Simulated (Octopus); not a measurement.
# K: electronic structure card

The reference state is spin-unrestricted; its multiplicity was set to 2.

```xyz
1

K      0.0000     0.0000     0.0000
```
Charge 0, spin multiplicity 2.


Method: LDA ground state, with LDA ΔSCF and adiabatic-LDA response where listed in Octopus 16.4; grid spacing 0.25 Å, spheres of 6.5 Å around the atoms; valence-only HGH without core correction for K.

**Question.** List the occupied Kohn-Sham levels with their degeneracies.

**Answer.** spin up -2.61 eV; spin down none.

Grid check at LDA level: a grid finer by a fifth moves the highest occupied level by 0.001 eV, a box wider by 1.5 Å moves the highest occupied level by 0.038 eV.
